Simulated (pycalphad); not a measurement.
**Phase fractions of Cu-82.9Zn (at.%)**

Computed with pycalphad from the COST 507 light-alloy database (1999), at 1 atm. The database dates from 1999; later assessments differ in places, in temperatures and in the compounds included. Phase fractions are per mole of atoms.

```tsv
T (°C)	liquid	bcc	hcp
677	1.000	-	-
637	0.732	0.268	-
597	0.383	-	0.617
557	0.129	-	0.871
517	-	-	1.000
```

In Cu-Zn the hcp model also describes the ε phase near CuZn₄.
